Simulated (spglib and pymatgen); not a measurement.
```cif
data_KNaO24P6Pb8
_chemical_formula_sum 'K1 Na1 P6 Pb8 O24'
_space_group_name_H-M_alt 'P3'
_space_group_IT_number 143
_space_group_name_Hall 'P 3'
_cell_length_a 9.77618
_cell_length_b 9.77618
_cell_length_c 7.22366
_cell_angle_alpha 90.000
_cell_angle_beta 90.000
_cell_angle_gamma 120.000
loop_
_atom_site_label
_atom_site_type_symbol
_atom_site_symmetry_multiplicity
_atom_site_Wyckoff_symbol
_atom_site_fract_x
_atom_site_fract_y
_atom_site_fract_z
_atom_site_occupancy
K1 K 1 a 0.00000 0.00000 0.51690 1
Na1 Na 1 b 0.33333 0.66667 0.99830 1
P1 P 3 d 0.27290 0.32000 0.75480 1
P2 P 3 d 0.06540 0.35800 0.24110 1
Pb1 Pb 3 d 0.40680 0.33210 0.24670 1
Pb2 Pb 3 d 0.41800 0.07880 0.75190 1
Pb3 Pb 1 a 0.00000 0.00000 0.01420 1
Pb4 Pb 1 b 0.33333 0.66667 0.51210 1
O1 O 3 d 0.14350 0.64220 0.76010 1
O2 O 3 d 0.18710 0.00880 0.24450 1
O3 O 3 d 0.09150 0.24950 0.76410 1
O4 O 3 d 0.24740 0.43930 0.21900 1
O5 O 3 d 0.32030 0.25280 0.92150 1
O6 O 3 d 0.03080 0.42130 0.42090 1
O7 O 3 d 0.41330 0.00320 0.08130 1
O8 O 3 d 0.31560 0.25970 0.58030 1
```

Problem. Which lines does a powder of this crystal give with Cu Kα radiation (λ = 1.54184 Å)?

Solution. Simulated powder pattern, Cu Kα, λ = 1.54184 Å (kinematic, ideal powder, no thermal factors, no anomalous dispersion; the 30 strongest lines at most, above 1 %, up to 2θ = 90°):

```json
[
 {"2θ (°)": "16.13", "d (Å)": "5.495", "I/Imax (%)": "23", "hkl": "(0 1 -1 1)+(1 0 -1 1)"},
 {"2θ (°)": "20.99", "d (Å)": "4.233", "I/Imax (%)": "23", "hkl": "(2 0 -2 0)"},
 {"2θ (°)": "21.96", "d (Å)": "4.048", "I/Imax (%)": "50", "hkl": "(2 -1 -1 1)+(1 1 -2 1)"},
 {"2θ (°)": "24.37", "d (Å)": "3.652", "I/Imax (%)": "9.2", "hkl": "(2 0 -2 1)+(0 2 -2 1)"},
 {"2θ (°)": "24.65", "d (Å)": "3.612", "I/Imax (%)": "19", "hkl": "(0002)"},
 {"2θ (°)": "26.84", "d (Å)": "3.322", "I/Imax (%)": "22", "hkl": "(1 0 -1 2)+(0 1 -1 2)"},
 {"2θ (°)": "27.88", "d (Å)": "3.200", "I/Imax (%)": "26", "hkl": "(1 2 -3 0)+(2 1 -3 0)"},
 {"2θ (°)": "30.55", "d (Å)": "2.926", "I/Imax (%)": "100", "hkl": "(3 -1 -2 1)+(1 2 -3 1)"},
 {"2θ (°)": "30.78", "d (Å)": "2.905", "I/Imax (%)": "53", "hkl": "(1 1 -2 2)+(2 -1 -1 2)"},
 {"2θ (°)": "31.71", "d (Å)": "2.822", "I/Imax (%)": "34", "hkl": "(3 0 -3 0)"},
 {"2θ (°)": "41.82", "d (Å)": "2.160", "I/Imax (%)": "18", "hkl": "(2 -1 -1 3)+(1 1 -2 3)"},
 {"2θ (°)": "42.72", "d (Å)": "2.117", "I/Imax (%)": "10", "hkl": "(4 0 -4 0)"},
 {"2θ (°)": "44.77", "d (Å)": "2.024", "I/Imax (%)": "20", "hkl": "(4 -2 -2 2)+(2 2 -4 2)"},
 {"2θ (°)": "46.11", "d (Å)": "1.969", "I/Imax (%)": "15", "hkl": "(4 -3 -1 2)+(3 1 -4 2)"},
 {"2θ (°)": "46.77", "d (Å)": "1.942", "I/Imax (%)": "7.9", "hkl": "(3 2 -5 0)+(2 3 -5 0)"},
 {"2θ (°)": "47.24", "d (Å)": "1.924", "I/Imax (%)": "32", "hkl": "(3 -2 -1 3)+(3 -1 -2 3)"},
 {"2θ (°)": "48.54", "d (Å)": "1.876", "I/Imax (%)": "30", "hkl": "(2 3 -5 1)+(5 -2 -3 1)"},
 {"2θ (°)": "49.32", "d (Å)": "1.848", "I/Imax (%)": "9.8", "hkl": "(4 1 -5 0)+(1 4 -5 0)"},
 {"2θ (°)": "49.94", "d (Å)": "1.826", "I/Imax (%)": "31", "hkl": "(4 0 -4 2)+(0 4 -4 2)"},
 {"2θ (°)": "50.54", "d (Å)": "1.806", "I/Imax (%)": "9.5", "hkl": "(0004)"},
 {"2θ (°)": "58.70", "d (Å)": "1.573", "I/Imax (%)": "7.4", "hkl": "(2 1 -3 4)+(1 2 -3 4)"},
 {"2θ (°)": "60.90", "d (Å)": "1.521", "I/Imax (%)": "8.5", "hkl": "(0 3 -3 4)+(3 0 -3 4)"},
 {"2θ (°)": "61.32", "d (Å)": "1.512", "I/Imax (%)": "15", "hkl": "(2 3 -5 3)+(5 -2 -3 3)"},
 {"2θ (°)": "62.41", "d (Å)": "1.488", "I/Imax (%)": "15", "hkl": "(1 5 -6 1)+(6 -1 -5 1)"},
 {"2θ (°)": "70.70", "d (Å)": "1.332", "I/Imax (%)": "6.7", "hkl": "(7 -5 -2 1)+(5 2 -7 1)"},
 {"2θ (°)": "71.67", "d (Å)": "1.317", "I/Imax (%)": "9.3", "hkl": "(3 -1 -2 5)+(1 2 -3 5)"},
 {"2θ (°)": "73.68", "d (Å)": "1.286", "I/Imax (%)": "9.1", "hkl": "(6 -1 -5 3)+(5 1 -6 3)"},
 {"2θ (°)": "74.80", "d (Å)": "1.269", "I/Imax (%)": "7.3", "hkl": "(5 2 -7 2)+(7 -5 -2 2)"},
 {"2θ (°)": "83.37", "d (Å)": "1.159", "I/Imax (%)": "6.5", "hkl": "(3 2 -5 5)+(5 -3 -2 5)"},
 {"2θ (°)": "84.47", "d (Å)": "1.147", "I/Imax (%)": "7.2", "hkl": "(7 0 -7 2)+(3 5 -8 2)"}
]
```

Coordinates from mp-1223429 of the Materials Project (computed, not measured). Analysis: spglib and pymatgen, 0.01 Å.
